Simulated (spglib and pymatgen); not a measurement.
Film: Rb2CuSbCl6, Fm-3m (No. 225), a = b = c = 10.4140 Å, α = β = γ = 90.00°.

Substrate: ZnO, P6₃mc (No. 186), a = b = 3.2373 Å, c = 5.2221 Å, α = β = 90.00°, γ = 120.00°; face (100).

Find a small coincidence cell for low-index faces of Rb2CuSbCl6 on ZnO (100), and its misfit.

This is not unique; one that fits is lattice matching after Zur and McGill, cells up to 250 Å², about 3 % in length and 1 % in angle, strain as put on the film; geometry alone, chemistry at the interface ignored.

| film face | film meshes | substrate meshes | area (Å²) | side 1 (Å) | side 2 (Å) | angle (°) | strain 1 (%) | strain 2 (%) |
|---|---|---|---|---|---|---|---|---|
| (001) | none | – | – | – | – | – | – | – |
| (110) | 3 | 14 | 236.7 | 10.44 | 22.66 | 90.0 | +0.3 | +2.6 |
| (111) | none | – | – | – | – | – | – | – |
| (211) | none | – | – | – | – | – | – | – |

ZnO: Coordinates from mp-2133 of the Materials Project (computed, not measured).

Coordinates from mp-1110686 of the Materials Project (computed, not measured). By spglib and pymatgen, symprec 0.01 Å.
